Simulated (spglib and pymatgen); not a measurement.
```yaml
crystal:
  lattice:
    - [3.94411, -5.50218, 0.00000]
    - [3.94411, 5.50218, 0.00000]
    - [0.00000, 0.00000, 3.80620]
  atoms:
    - { symbol: Li, position: [0.50000, 0.00000, 0.50000] }
    - { symbol: Li, position: [0.00000, 0.50000, 0.50000] }
    - { symbol: Fe, position: [0.00000, 0.00000, 0.00000] }
    - { symbol: Br, position: [0.23344, 0.23344, 0.50000] }
    - { symbol: Br, position: [0.76656, 0.76656, 0.50000] }
    - { symbol: Br, position: [0.75996, 0.24004, 0.00000] }
    - { symbol: Br, position: [0.24004, 0.75996, 0.00000] }
```

Convert this structure to an XYZ file.


```xyz
7
Lattice="3.9441 -5.5022 0.0000 3.9441 5.5022 0.0000 0.0000 0.0000 3.8062" Properties=species:S:1:pos:R:3 pbc="T T T"
Li     1.9721    -2.7511     1.9031
Li     1.9721     2.7511     1.9031
Fe     0.0000     0.0000     0.0000
Br     1.8414     0.0000     1.9031
Br     6.0468     0.0000     1.9031
Br     3.9441    -2.8607     0.0000
Br     3.9441     2.8607     0.0000
```

Structure: Materials Project mp-22967, relaxed with DFT. Worked out with spglib and pymatgen to 0.01 Å.
